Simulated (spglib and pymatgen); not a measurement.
## Nd₂Pt₂O₇ structure problem

```
Nd2Pt2O7
1.0
    0.00000     5.21608     5.21608
    5.21608     0.00000     5.21608
    5.21608     5.21608     0.00000
Nd Pt O
4 4 14
Cartesian
  3.91206   3.91206   6.52011
  3.91206   6.52011   3.91206
  6.52011   6.52011   6.52011
  6.52011   3.91206   3.91206
  3.91206   3.91206   1.30402
  3.91206   1.30402   3.91206
  1.30402   1.30402   1.30402
  1.30402   3.91206   3.91206
  5.21608   5.21608   5.21608
  7.82413   7.82413   7.82413
  2.60804   4.79390   2.60804
  8.24632   5.21608   5.21608
  2.60804   0.42219   2.60804
  2.18585   5.21608   5.21608
  2.60804   2.60804   4.79390
  5.21608   8.24632   5.21608
  2.60804   2.60804   0.42219
  5.21608   2.18585   5.21608
  4.79390   2.60804   2.60804
  5.21608   5.21608   8.24632
  0.42219   2.60804   2.60804
  5.21608   5.21608   2.18585
```

### Question
Give the reciprocal lattice vectors (with 2π) and the volume of the Brillouin zone.

### Answer
rows in 1/Å:
```
-0.6023   0.6023   0.6023
 0.6023  -0.6023   0.6023
 0.6023   0.6023  -0.6023
```

Zone volume 0.8739 Å⁻³.

### Question
Reduce the Γ-centred 7×7×7 Monkhorst–Pack mesh by symmetry and time reversal: how many points are left?

### Answer
20 of 343.

The structure is the DFT-relaxed one (GGA, GGA+U or r2SCAN) of Materials Project entry mp-9765. Analysis: spglib and pymatgen, 0.01 Å.
